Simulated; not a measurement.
# 1T-NiSeTe bilayer (AA) in a perpendicular field, part 3 of 4

Wanted: the out-of-plane response of the 1T-NiSeTe bilayer (AA). A positive field points along +c.

Plane-wave DFT, r2SCAN-D4, built-in PAW (the session's first sound run).

So far. Step 7 (Single point, field -0.2 V/Å): The dipole is -0.184 e·Å, -0.132 e·Å from its value without field. Step 8 (Atoms held, field 0.35 V/Å): The dipole is 0.180 e·Å, 0.231 e·Å from its value without field.

### Step 9. Response, atoms held

This step: plane-wave DFT, r2SCAN-D4, built-in PAW; response to a field along the normal, atoms held.

The dipoles give the slope, and the difference of two potentials shows where the field is screened.

Numbers from this step:

* equivalent conductor thickness p/(ε₀AE): 10.27 Å
* distance between the outer atoms: 7.710 Å

The dipole of the cell by applied field:

```
applied field (V/Å)  dipole of the cell (e·Å)
             -0.200                    -0.184
             -0.100                    -0.118
              0.000                   -0.0515
              0.100                    0.0145
              0.200                    0.0806
              0.350                     0.180
```

Local field over the applied field, running mean. From the potentials at -0.1 and 0.1 V/Å; running mean over 2.5 Å. Table of local field over applied field by z:

| z (Å) | local field over applied field |
| --- | --- |
| 4.5 | 0.996 |
| 5.0 | 0.990 |
| 5.5 | 0.973 |
| 6.0 | 0.931 |
| 6.5 | 0.845 |
| 7.0 | 0.704 |
| 7.5 | 0.532 |
| 8.0 | 0.356 |
| 8.5 | 0.198 |
| 9.0 | 0.0840 |
| 9.5 | 0.0287 |
| 10.0 | 0.00760 |
| 10.5 | 4.9e-4 |
| 11.0 | 0.00306 |
| 11.5 | 0.00618 |
| 12.0 | 0.00608 |
| 12.5 | 0.00803 |
| 13.0 | 0.00988 |
| 13.5 | 0.00882 |
| 14.0 | 0.00826 |
| 14.5 | 0.00560 |
| 15.0 | 0.00293 |
| 15.5 | 0.0105 |
| 16.0 | 0.0310 |
| 16.5 | 0.0883 |
| 17.0 | 0.209 |
| 17.5 | 0.373 |
| 18.0 | 0.550 |
| 18.5 | 0.723 |
| 19.0 | 0.863 |
| 19.5 | 0.943 |
| 20.0 | 0.979 |
| 20.5 | 0.993 |
| 21.0 | 0.998 |
| 21.5 | 0.999 |

Electrons, planar mean, per unit field. Induced electron density against z:

```csv
z (Å),induced electron density (e/Å³ per V/Å)
4.5,1.6e-5
5.0,4.6e-5
5.5,1.3e-4
6.0,3.5e-4
6.5,8.7e-4
7.0,0.00187
7.5,0.00313
8.0,0.00297
8.5,9.8e-4
9.0,5.6e-4
9.5,3.4e-4
10.0,-2.7e-4
10.5,-2.1e-5
11.0,1.8e-4
11.5,-1.9e-4
12.0,-5.7e-5
12.5,1.2e-4
13.0,-2.4e-5
13.5,-6.7e-5
14.0,4.7e-5
14.5,-2.1e-5
15.0,7.4e-5
15.5,-5.3e-7
16.0,-3.2e-4
16.5,-5.7e-4
17.0,-9.3e-4
17.5,-0.00316
18.0,-0.00323
18.5,-0.00177
19.0,-7.4e-4
19.5,-2.7e-4
20.0,-9.4e-5
20.5,-3.1e-5
21.0,-1.0e-5
21.5,-3.3e-6
```

By hand: between -0.1 and 0.1 V/Å the dipole changes by 0.1320 e·Å, a slope of 0.6601 e·Å²/V. A perfect conductor of thickness t has p = ε₀AEt, so t = 180.95 × 0.6601 / 11.632 = 10.27 Å (e/ε₀ = 180.95 V·Å, A in Å²).

The induced dipole is that of a conductor 10.27 Å thick.

### Step 10. Same geometry, cutoff 420 eV, functional LDA

This step: plane-wave DFT, LDA, built-in PAW.

The geometry is kept and the functional is LDA; other changes against the main runs: SCF threshold 1.0e-10 → 1.0e-09 eV, cutoff 500 → 420, k-mesh 18×18×1 → 6×6×1 and no dispersion term, which doesn't act on the electrons.

Contents of input.yaml:

```yaml
crystal:
  lattice:
    - [3.6648676245, 0.0, 0.0]
    - [-1.8324338122, 3.1738684643, 0.0]
    - [0.0, 0.0, 25.7100621031]
  atoms:
    - { symbol: Te, position: [0.6666666667, 0.3333333333, 0.3500574975] }
    - { symbol: Ni, position: [0.0, 0.0, 0.4051591591] }
    - { symbol: Se, position: [0.3333333333, 0.6666666667, 0.4508103938] }
    - { symbol: Te, position: [0.6666666667, 0.3333333333, 0.5517425955] }
    - { symbol: Ni, position: [0.0, 0.0, 0.6040194342] }
    - { symbol: Se, position: [0.3333333333, 0.6666666667, 0.6499425025] }
kpoints:
  mp_grid: { grid: [6, 6, 1] }
hamiltonian:
  xc: lda
scf:
  occupations: { method: fermi_dirac, width: 0.05 }
  convergence: { dr2_threshold: 1.0e-09 }
efield:
  axis: 3
  dipole_correction: true
  ramp_position: 0.9572
  ramp_width: 0.0786
  amplitude: 0.1
output:
  write_potential: true
  write_density: true
  volumetric_format: npy
```

Started as:

```
> dft run input.yaml --threads 4 --pin off --max-ram 12288MiB --backend cpu --events-out ev --progress --plain --runs-dir out
```

Numbers of over 12 decimals in the logs are rounded to 6 here.

Output:

```text
[...]
Crystal: 6 atoms, lattice volume = 299.055 Å³
Basis set: ecut = 420 eV, 5809 PW (Γ)
Bands: 60, of which v1, the nominal top of the filled ones, is band 50 counted from 1 (49 counted from 0)
Symmetry: 6 space group operations
[...]
k-points: 7 of 36 (time reversal used)
[...]
SCF iter   1: F=—  HF=-35972.368729 eV  |F-HF|=—  |Δ(HF+E_count)|=         —  Δρ=8.54e-2  dr2=2.84e1  ethr=3.10e-3  p=0.065 e·Å  D=3.95e-2 V/Å  ΔV_dip=-1.02 eV  dr2_dipole=1.55e0  V_vac-E_F(+/−)=6.99/5.70 eV  ⟨swp⟩=9.9  Hψ=1880  notcnv=0  defer=4
[...]
SCF iter  13: F=-35968.916501 eV  HF=-35968.916501 eV  |F-HF|=4.86e-9  |Δ(HF+E_count)|=   6.78e-9  Δρ=4.16e-7  dr2=5.98e-10  ethr=1.00e-12  p=0.021 e·Å  D=1.29e-2 V/Å  ΔV_dip=-0.33 eV  dr2_dipole=7.31e-11  V_vac-E_F(+/−)=5.96/3.99 eV  ⟨swp⟩=14.0  Hψ=1977  notcnv=0
SCF 1 converged in 13 iterations: F = -35968.916501 eV  dr2 = 5.98e-10
[...]
SCF converged after 13 iterations
Free energy (F): -35968.916501 eV
[...]
Internal energy: -35968.884074 eV  (E = F + TS)
E sigma→0 (E₀):  -35968.900288 eV
Entropy (-TS):   -0.032427 eV (-5.404 meV/atom)
Fermi energy:    1.860428 eV
Dipole field:    D = 0.012904 V/Å  (p = 0.021325 e·Å, saw-weighted, corrected)
Work function:   not extracted (applied field tilts the vacuum); planar V_es + V_field profile in the machine report
[...]
--- Band table (eV; the first three rows and the last of 7) ---
  k-point 0: bands = [... 46 lower, 1.7319, 2.0041, 2.0041, 2.5711, 3.3837, 3.3837, 3.6511, 3.6511, ... 6 higher]
  k-point 1: bands = [... 46 lower, 1.2246, 1.2973, 1.5386, 1.8217, 2.3905, 3.0783, 3.1620, 3.5976, ... 6 higher]
  k-point 2: bands = [... 46 lower, 0.3200, 0.3895, 0.5606, 1.1745, 2.1317, 2.9193, 2.9303, 3.5458, ... 6 higher]
  k-point 6: bands = [... 46 lower, 0.0772, 0.1995, 0.2632, 0.4188, 1.4649, 2.1672, 2.6795, 3.3342, ... 6 higher]
```

The job ended after 5.2 s (4 threads of Intel Xeon Platinum 8488C (Sapphire Rapids), shared host; peak memory 0.77 GiB).

This step gave:

```
energy at zero smearing : -35968.9003 eV
dipole along the normal : 0.02133 e·Å
```

The dipole is 0.0213 e·Å.

### Step 11. Same geometry, cutoff 420 eV, functional LDA (run 2)

The same run in the opposite field.

Changes to input.yaml since step 10:

```diff
@@ -24,3 +24,3 @@
   ramp_width: 0.0786
-  amplitude: 0.1
+  amplitude: -0.1
 output:
```

Output:

```text
[...]
Crystal: 6 atoms, lattice volume = 299.055 Å³
Basis set: ecut = 420 eV, 5809 PW (Γ)
Bands: 60, of which v1, the nominal top of the filled ones, is band 50 counted from 1 (49 counted from 0)
Symmetry: 6 space group operations
[...]
k-points: 7 of 36 (time reversal used)
[...]
k-point 0: bands = [... 46 lower, 1.7371, 2.0058, 2.0058, 2.5762, 3.3897, 3.3897, 3.6577, 3.6577, ... 6 higher]
  k-point 1: bands = [... 46 lower, 1.2293, 1.2921, 1.5417, 1.8256, 2.3936, 3.0836, 3.1685, 3.6027, ... 6 higher]
  k-point 2: bands = [... 46 lower, 0.3241, 0.3931, 0.5651, 1.1782, 2.1402, 2.9256, 2.9334, 3.5502, ... 6 higher]
  k-point 6: bands = [... 46 lower, 0.0819, 0.2040, 0.2710, 0.4195, 1.4732, 2.1712, 2.6810, 3.3405, ... 6 higher]
[key lines of the parts left out:]
SCF converged after 13 iterations
Free energy (F): -35968.925541 eV
Fermi energy:    1.866233 eV
Dipole field:    D = -0.067603 V/Å  (p = -0.111726 e·Å, saw-weighted, corrected)
```

Elapsed: 5 s, on 4 threads; peak memory 0.75 GiB; 18 s of CPU time.

The dipole is -0.112 e·Å.

### Step 12. Response at this level

This step: plane-wave DFT, LDA, built-in PAW; response to a field along the normal, atoms held.

The two signs of the field give the slope at this level.

This step gave:

* equivalent conductor thickness p/(ε₀AE): 10.35 Å

The induced dipole is that of a conductor 10.35 Å thick.

### Step 13. Same geometry, cutoff 420 eV, functional PBE

This step: plane-wave DFT, PBE, built-in PAW.

The geometry is kept and the functional is PBE; other changes against the main runs: SCF threshold 1.0e-10 → 1.0e-09 eV, cutoff 500 → 420, k-mesh 18×18×1 → 6×6×1 and no dispersion term, which doesn't act on the electrons.

Changes to input.yaml since step 11:

```diff
@@ -15,3 +15,3 @@
 hamiltonian:
-  xc: lda
+  xc: pbe
 scf:
@@ -24,3 +24,3 @@
   ramp_width: 0.0786
-  amplitude: -0.1
+  amplitude: 0.1
 output:
```

Output:

```text
[...]
Crystal: 6 atoms, lattice volume = 299.055 Å³
Basis set: ecut = 420 eV, 5809 PW (Γ)
Bands: 60, of which v1, the nominal top of the filled ones, is band 50 counted from 1 (49 counted from 0)
Symmetry: 6 space group operations
[...]
k-points: 7 of 36 (time reversal used)
[...]
k-point 0: bands = [... 46 lower, 2.0098, 2.2827, 2.2827, 2.8907, 3.6834, 3.6834, 3.9505, 3.9505, ... 6 higher]
  k-point 1: bands = [... 46 lower, 1.4943, 1.5819, 1.8085, 2.1285, 2.7049, 3.3828, 3.4636, 3.9004, ... 6 higher]
  k-point 2: bands = [... 46 lower, 0.5813, 0.6616, 0.8224, 1.4692, 2.4361, 3.2189, 3.2429, 3.8470, ... 6 higher]
  k-point 6: bands = [... 46 lower, 0.3261, 0.4487, 0.5106, 0.6660, 1.7760, 2.4900, 2.9815, 3.6457, ... 6 higher]
[key lines of the parts left out:]
SCF converged after 13 iterations
Free energy (F): -36578.754260 eV
Fermi energy:    2.166261 eV
Dipole field:    D = 0.012566 V/Å  (p = 0.020768 e·Å, saw-weighted, corrected)
```

Wall time 4.7 s (4 threads); peak memory 0.78 GiB.

The dipole is 0.0208 e·Å.

### Step 14. Same geometry, cutoff 420 eV, functional PBE (run 2)

The same run in the opposite field.

Changes to input.yaml since step 13:

```diff
@@ -24,3 +24,3 @@
   ramp_width: 0.0786
-  amplitude: 0.1
+  amplitude: -0.1
 output:
```

Output:

```text
[...]
Crystal: 6 atoms, lattice volume = 299.055 Å³
Basis set: ecut = 420 eV, 5809 PW (Γ)
Bands: 60, of which v1, the nominal top of the filled ones, is band 50 counted from 1 (49 counted from 0)
Symmetry: 6 space group operations
[...]
k-points: 7 of 36 (time reversal used)
[...]
k-point 0: bands = [... 46 lower, 2.0154, 2.2845, 2.2845, 2.8961, 3.6898, 3.6898, 3.9573, 3.9573, ... 6 higher]
  k-point 1: bands = [... 46 lower, 1.4993, 1.5774, 1.8119, 2.1326, 2.7083, 3.3883, 3.4706, 3.9058, ... 6 higher]
  k-point 2: bands = [... 46 lower, 0.5857, 0.6651, 0.8271, 1.4730, 2.4452, 3.2256, 3.2462, 3.8516, ... 6 higher]
  k-point 6: bands = [... 46 lower, 0.3312, 0.4536, 0.5187, 0.6666, 1.7849, 2.4945, 2.9832, 3.6523, ... 6 higher]
[key lines of the parts left out:]
SCF converged after 13 iterations
Free energy (F): -36578.763417 eV
Fermi energy:    2.172394 eV
Dipole field:    D = -0.067956 V/Å  (p = -0.112309 e·Å, saw-weighted, corrected)
```

The job ended after 4.8 s (4 threads; peak memory 0.78 GiB).

The dipole is -0.112 e·Å.

### Step 15. Response at this level

This step: plane-wave DFT, PBE, built-in PAW; response to a field along the normal, atoms held.

The induced dipole is that of a conductor 10.35 Å thick.

### Step 16. Same geometry, cutoff 500 eV, functional r2SCAN

This step: plane-wave DFT, r2SCAN, built-in PAW.

The geometry is kept and the functional is r2SCAN; other changes against the main runs: SCF threshold 1.0e-10 → 1.0e-09 eV, k-mesh 18×18×1 → 6×6×1 and no dispersion term, which doesn't act on the electrons.

Changes to input.yaml since step 14:

```diff
@@ -15,3 +15,3 @@
 hamiltonian:
-  xc: pbe
+  xc: r2scan
 scf:
@@ -24,3 +24,3 @@
   ramp_width: 0.0786
-  amplitude: -0.1
+  amplitude: 0.1
 output:
```

Output:

```text
[...]
Crystal: 6 atoms, lattice volume = 299.055 Å³
Basis set: ecut = 500 eV, 7605 PW (Γ), exchange–correlation on 108×108×768 points (64 copies of the dense FFT grid, shifted against one another)
Bands: 60, of which v1, the nominal top of the filled ones, is band 50 counted from 1 (49 counted from 0)
Symmetry: 6 space group operations
[...]
k-point 0: bands = [... 46 lower, 1.7545, 2.0561, 2.0561, 2.7908, 3.5479, 3.5479, 3.8240, 3.8240, ... 6 higher]
  k-point 1: bands = [... 46 lower, 1.1976, 1.3438, 1.5347, 1.9843, 2.6044, 3.2697, 3.3392, 3.7916, ... 6 higher]
  k-point 2: bands = [... 46 lower, 0.2149, 0.3557, 0.4802, 1.2605, 2.2929, 3.0896, 3.1482, 3.7397, ... 6 higher]
  k-point 6: bands = [... 46 lower, -0.1167, 0.0129, 0.0884, 0.2608, 1.6469, 2.3945, 2.8799, 3.5549, ... 6 higher]
[key lines of the parts left out:]
SCF converged after 16 iterations
Free energy (F): -36637.857033 eV
Fermi energy:    2.024455 eV
Dipole field:    D = 0.008174 V/Å  (p = 0.013510 e·Å, saw-weighted, corrected)
```

It took 11 s on 4 threads; peak memory 1.3 GiB.

The dipole is 0.0135 e·Å.

### Step 17. Same geometry, cutoff 500 eV, functional r2SCAN (run 2)

The same run in the opposite field.

Changes to input.yaml since step 16:

```diff
@@ -24,3 +24,3 @@
   ramp_width: 0.0786
-  amplitude: 0.1
+  amplitude: -0.1
 output:
```

Output:

```text
[...]
Crystal: 6 atoms, lattice volume = 299.055 Å³
Basis set: ecut = 500 eV, 7605 PW (Γ), exchange–correlation on 108×108×768 points (64 copies of the dense FFT grid, shifted against one another)
Bands: 60, of which v1, the nominal top of the filled ones, is band 50 counted from 1 (49 counted from 0)
Symmetry: 6 space group operations
[...]
k-point 0: bands = [... 46 lower, 1.7610, 2.0573, 2.0573, 2.7957, 3.5551, 3.5551, 3.8309, 3.8309, ... 6 higher]
  k-point 1: bands = [... 46 lower, 1.2032, 1.3404, 1.5377, 1.9883, 2.6081, 3.2751, 3.3469, 3.7968, ... 6 higher]
  k-point 2: bands = [... 46 lower, 0.2196, 0.3583, 0.4848, 1.2636, 2.3030, 3.0971, 3.1509, 3.7442, ... 6 higher]
  k-point 6: bands = [... 46 lower, -0.1106, 0.0181, 0.0962, 0.2597, 1.6567, 2.3994, 2.8808, 3.5616, ... 6 higher]
[key lines of the parts left out:]
SCF converged after 16 iterations
Free energy (F): -36637.867541 eV
Fermi energy:    2.030399 eV
Dipole field:    D = -0.071744 V/Å  (p = -0.118570 e·Å, saw-weighted, corrected)
```

The job ended after 11 s (4 threads; peak memory 1.3 GiB; 42 s of CPU time).

The dipole is -0.119 e·Å.

### Step 18. Response at this level

This step: plane-wave DFT, r2SCAN, built-in PAW; response to a field along the normal, atoms held.

The induced dipole is that of a conductor 10.27 Å thick.

### Step 19. Same geometry, cutoff 420 eV, functional HSE06

This step: plane-wave DFT, HSE06, built-in PAW.

The geometry is kept and the functional is HSE06; other changes against the main runs: SCF threshold 1.0e-10 → 1.0e-09 eV, cutoff 500 → 420, k-mesh 18×18×1 → 6×6×1 and no dispersion term, which doesn't act on the electrons.

Changes to input.yaml since step 17:

```diff
@@ -15,3 +15,3 @@
 hamiltonian:
-  xc: r2scan
+  xc: hse06
 scf:
@@ -24,3 +24,3 @@
   ramp_width: 0.0786
-  amplitude: -0.1
+  amplitude: 0.1
 output:
```

Output:

```text
[...]
Crystal: 6 atoms, lattice volume = 299.055 Å³
Basis set: ecut = 420 eV, 5809 PW (Γ)
Bands: 60, of which v1, the nominal top of the filled ones, is band 50 counted from 1 (49 counted from 0)
Symmetry: 6 space group operations
[...]
k-points: 7 of 36 (time reversal used)
[...]
k-point 1: bands = [... 46 lower, 0.9108, 1.1473, 1.3229, 1.9539, 2.7073, 3.4419, 3.5576, 4.0985]
  k-point 2: bands = [... 46 lower, -0.3179, -0.1006, 0.0678, 1.0935, 2.4084, 3.3149, 3.3956, 4.0714]
  k-point 6: bands = [... 46 lower, -1.0862, -1.0640, -0.7934, -0.6842, 1.7046, 2.6101, 3.1394, 3.8987]
  guard bands above this table: 6 of the run's 60 bands. The solve was not asked for them (output.publish_guard_bands: true or output.eigenvalues: true publishes all)
[key lines of the parts left out:]
Free energy (F): -36586.509044 eV
Fermi energy:    2.044773 eV
Dipole field:    D = 0.004212 V/Å  (p = 0.006961 e·Å, saw-weighted, corrected)
```

Run time: 64 s. Hardware: 4 threads; peak memory 4.9 GiB; 4 min of CPU time.

The dipole is 0.00696 e·Å.

### Step 20. Same geometry, cutoff 420 eV, functional HSE06 (run 2)

The same run in the opposite field.

Changes to input.yaml since step 19:

```diff
@@ -24,3 +24,3 @@
   ramp_width: 0.0786
-  amplitude: 0.1
+  amplitude: -0.1
 output:
```

Output:

```text
[...]
Crystal: 6 atoms, lattice volume = 299.055 Å³
Basis set: ecut = 420 eV, 5809 PW (Γ)
Bands: 60, of which v1, the nominal top of the filled ones, is band 50 counted from 1 (49 counted from 0)
Symmetry: 6 space group operations
[...]
k-points: 7 of 36 (time reversal used)
[...]
--- Band table (eV; the first three rows and the last of 7) ---
  k-point 0: bands = [... 46 lower, 1.6380, 1.9983, 1.9983, 2.8768, 3.7349, 3.7349, 4.0683, 4.0683]
  k-point 1: bands = [... 46 lower, 0.9170, 1.1490, 1.3241, 1.9580, 2.7105, 3.4472, 3.5669, 4.1026]
  k-point 2: bands = [... 46 lower, -0.3124, -0.0964, 0.0716, 1.0957, 2.4209, 3.3236, 3.3974, 4.0751]
  k-point 6: bands = [... 46 lower, -1.0825, -1.0626, -0.7846, -0.6893, 1.7160, 2.6164, 3.1392, 3.9054]
[...]
[key lines of the parts left out:]
Free energy (F): -36586.520845 eV
Fermi energy:    2.048779 eV
Dipole field:    D = -0.075597 V/Å  (p = -0.124938 e·Å, saw-weighted, corrected)
```

Run time: 60 s. Hardware: 4 threads; peak memory 4.9 GiB.

The dipole is -0.125 e·Å.

### Step 21. Side by side

Times are for 4 threads of Intel Xeon Platinum 8488C (Sapphire Rapids), shared host. The runs compared:

```csv
no.,functional,field,dipole along the normal (e·Å),time,memory (GiB)
1,lda,0.1 V/Å,0.02133,5.2 s,0.77
2,lda,-0.1 V/Å,-0.1117,5 s,0.75
3,pbe,0.1 V/Å,0.02077,4.7 s,0.78
4,pbe,-0.1 V/Å,-0.1123,4.8 s,0.78
5,r2scan,0.1 V/Å,0.01351,11 s,1.3
6,r2scan,-0.1 V/Å,-0.1186,11 s,1.3
7,hse06,0.1 V/Å,0.006961,64 s,4.9
8,hse06,-0.1 V/Å,-0.1249,60 s,4.9
```

### Step 22. Response at this level

This step: plane-wave DFT, HSE06, built-in PAW; response to a field along the normal, atoms held.

The induced dipole is that of a conductor 10.26 Å thick.

(Continued in part 4 of 4.)

[Logs are printed without paths, hosts, clocks, repeated set-up lines and the standing remarks that a program may print on its own settings, such as how far it seeks lower states.]

[Hosts, paths, dates, database ids (printed as entryN), source tags and the programs' standing remarks are cut or masked in the printed files.]

[Maps of the electrostatic potential energy from the program leave out the sawtooth potential of an applied field or a dipole correction, so their vacuum need not be flat; planar profiles and work functions include it.]
